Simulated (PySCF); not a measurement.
Gas-phase reaction: Al(OH)3 + 3 Al → AlH3 + 3 AlO

Energies from PySCF, thermal terms from the rigid-rotor harmonic-oscillator model, ideal gas at 1 bar. † marks an energy on the PBE0/def2-TZVP geometry and frequencies; other levels use their own. 6-31G* has spherical d functions here. Open shells (unrestricted): Al (multiplicity 2, electronic degeneracy 6), AlO (multiplicity 2); the rest are closed-shell singlets. Spin-orbit splitting is ignored; it lowers the true energy and changes the entropy of Al. B3LYP is the form with VWN-RPA correlation. Al(OH)3, AlH3: computed as isolated molecules; such fragments, hydroxides, amides, oligomers or adducts are transient or little studied in the gas. The harmonic model lacks anharmonicity and excited electronic states, which grow with temperature; levels with a mode under 35 cm⁻¹ are left out.

ΔH° and ΔS° at 298 K: B3LYP/6-31G* 274 kJ, 64 J/K; B3LYP/def2-TZVP† 295 kJ, 64 J/K; BLYP/def2-TZVP† 213 kJ, 64 J/K.

Q: With the heat capacities included, give log10 K (1 bar) at 600, 800, 1200, 1600, 1800 K from B3LYP/6-31G*, B3LYP/def2-TZVP†, BLYP/def2-TZVP†.

A: 
```tsv
T (K)	B3LYP/6-31G*	B3LYP/def2-TZVP†	BLYP/def2-TZVP†
600	-20.7	-22.6	-15.5
800	-14.9	-16.3	-11.0
1200	-9.3	-10.2	-6.6
1600	-6.5	-7.2	-4.5
1800	-5.6	-6.2	-3.8
```
